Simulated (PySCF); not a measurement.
Gas-phase reaction: SnCl3 + 2 HCl ⇌ SnH2Cl2 + 3 Cl

Energies from PySCF, thermal terms from the rigid-rotor harmonic-oscillator model, ideal gas at 1 bar. † marks an energy on the PBE0/def2-TZVP geometry and frequencies. MP2 freezes the core. Open shells (unrestricted): SnCl3 (multiplicity 2), Cl (multiplicity 2); the rest are closed-shell singlets. Spin-orbit splitting is ignored; it lowers the true energy and changes the entropy of Cl. B3LYP is the form with VWN-RPA correlation. Sn: scalar-relativistic def2 core potential, no spin-orbit coupling. SnCl3, SnH2Cl2: computed as isolated molecules; such fragments, hydroxides, amides, oligomers or adducts are transient or little studied in the gas. MP2 isn't extrapolated to the basis-set limit.

M06-2X/def2-TZVP† gives ΔH°(298 K) = 657 kJ.

Question: What do MP2/def2-TZVPP†, HF/def2-TZVP†, B3LYP/def2-TZVP† give?

Answer: MP2/def2-TZVPP†: 650 kJ; HF/def2-TZVP†: 423 kJ; B3LYP/def2-TZVP†: 620 kJ. For scale, ΔH°(298 K) is 657 kJ at this level, 641 kJ at ωB97M-V/def2-TZVP†, and runs from 423 to 767 kJ over the 17 levels computed.
